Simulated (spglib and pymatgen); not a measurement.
Here is the system:

```xyz
2
Lattice="4.0785 0.0000 0.0000 0.0000 4.0785 0.0000 0.0000 0.0000 4.0785" Properties=species:S:1:pos:R:3 pbc="T T T"
Ba     0.0000     0.0000     0.0000
Zn     2.0393     2.0393     2.0393
```

### Question
Determine the space group and list the independent atoms.

### Answer
Cubic, point group m-3m, Pearson symbol cP2, CsCl type structure; the primitive cell holds 2 atoms. Sites, in one of the equivalent choices of origin:

Space group Pm-3m (No. 221); a = 4.079 Å, b = 4.079 Å, c = 4.079 Å, α = 90.00°, β = 90.00°, γ = 90.00°

```
atom  site  symmetry       x       y       z
----  ----  --------  ------  ------  ------
Ba      1a      m-3m  0.0000  0.0000  0.0000
Zn      1b      m-3m  0.5000  0.5000  0.5000
```

Coordinates from mp-902 of the Materials Project (computed, not measured). Analysis: spglib and pymatgen, 0.01 Å.
